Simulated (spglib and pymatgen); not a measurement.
# Cd4Te3Se in R3m

Space group R3m, hexagonal axes (No. 160); a = b = 4.6227 Å, c = 45.1253 Å, α = β = 90.00°, γ = 120.00°

```
atom  site  symmetry       x       y       z
----  ----  --------  ------  ------  ------
Cd      3a        3m  0.0000  0.0000  0.9967
Cd      3a        3m  0.0000  0.0000  0.2535
Cd      3a        3m  0.0000  0.0000  0.5011
Cd      3a        3m  0.0000  0.0000  0.7490
Te      3a        3m  0.0000  0.0000  0.1899
Te      3a        3m  0.0000  0.0000  0.4377
Te      3a        3m  0.0000  0.0000  0.6856
Se      3a        3m  0.0000  0.0000  0.9369
```

Problem. Describe the stacking of atomic layers parallel to (001) and the surface mesh of an ideal cut.

Solution. Surface mesh 4.623 Å × 4.623 Å, angle 120.0°, area 18.51 Å². The stacking repeats (up to a lateral shift) every 15.042 Å. Layers (atoms within 0.1 Å grouped), per mesh:

```tsv
layer	height (Å)	atoms	gap to next (Å)
1	0.00	Cd	0.75
2	0.75	Se	2.70
3	3.45	Cd	1.00
4	4.46	Te	2.86
5	7.32	Cd	0.99
6	8.31	Te	2.86
7	11.17	Cd	1.00
8	12.17	Te	2.87
```

The structure is the DFT-relaxed one (GGA, GGA+U or r2SCAN) of Materials Project entry mp-1226811. Analysis: spglib and pymatgen, 0.01 Å.
